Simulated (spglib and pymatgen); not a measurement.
A powder of Ho2MgS4 is cubic.

Simulated powder pattern, Mo Kα, λ = 0.71073 Å (kinematic, ideal powder, no thermal factors, no anomalous dispersion; the 18 strongest lines at most, above 1 %, up to 2θ = 45°):

| 2θ (°) | I/Imax (%) |
|---|---|
| 6.37 | 100 |
| 12.21 | 98 |
| 12.75 | 33 |
| 14.73 | 91 |
| 16.06 | 29 |
| 19.18 | 46 |
| 20.89 | 88 |
| 21.86 | 32 |
| 24.27 | 17 |
| 24.55 | 22 |
| 25.66 | 26 |
| 26.47 | 19 |
| 28.51 | 29 |
| 29.72 | 15 |
| 32.23 | 17 |
| 33.32 | 34 |
| 36.61 | 31 |
| 38.73 | 13 |

**Question.** Index the lines and give the lattice centring and cell parameters.

**Answer.** With 1/d² = (h² + k² + l²)/a², the values of sin²θ stand in the ratios 3 : 11 : 12 : 16 : 19 : 27 : 32 : 35 : 43 : 44 : 48 : 51 : 59 : 64 : 75 : 80 : 96 : 107. Centring F, a = 11.0864 Å, b = 11.0864 Å, c = 11.0864 Å, α = 90.00°, β = 90.00°, γ = 90.00°. Lines: 6.37° (111), 12.21° (311), 12.75° (222), 14.73° (400), 16.06° (331), 19.18° (511)+(333), 20.89° (440), 21.86° (531), 24.27° (533), 24.55° (622), 25.66° (444), 26.47° (551)+(711), 28.51° (731)+(553), 29.72° (800), 32.23° (751)+(555), 33.32° (840), 36.61° (844), 38.73° (951)+(773). The structure behind the pattern has space group Fd-3m, origin choice 1 (No. 227); the lines alone need not fix it.

The structure is the DFT-relaxed one (GGA, GGA+U or r2SCAN) of Materials Project entry mp-1232270. (spglib and pymatgen; tolerance 0.01 Å.)
